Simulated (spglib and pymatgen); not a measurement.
The cell below is in an arbitrary setting: basis, origin, orientation and order of atoms are not standard.

```yaml
crystal:
  lattice:
    - [6.85105, 5.22643, -4.81060]
    - [-7.45838, 1.24960, -2.07624]
    - [-7.59121, -0.00468, 1.96807]
  atoms:
    - { symbol: Mg, position: [0.98091, 0.83746, 0.51058] }
    - { symbol: Sr, position: [0.33894, 0.12140, 0.86861] }
    - { symbol: Sr, position: [0.62288, 0.55352, 0.15255] }
```

Problem. What is the symmetry of this crystal? Give space group, standard cell and sites.

Solution. Tetragonal, point group 4/mmm, Pearson symbol tI6; the primitive cell holds 3 atoms. Sites, in one of the equivalent choices of origin:

Space group I4/mmm (No. 139); a = b = 4.2364 Å, c = 14.4950 Å, α = β = γ = 90.00°

| atom | site | symmetry | x | y | z |
|---|---|---|---|---|---|
| Sr | 4e | 4mm | 0.0000 | 0.0000 | 0.3580 |
| Mg | 2a | 4/mmm | 0.0000 | 0.0000 | 0.0000 |

Coordinates from mp-1187100 of the Materials Project (computed, not measured). (spglib and pymatgen; tolerance 0.01 Å.)
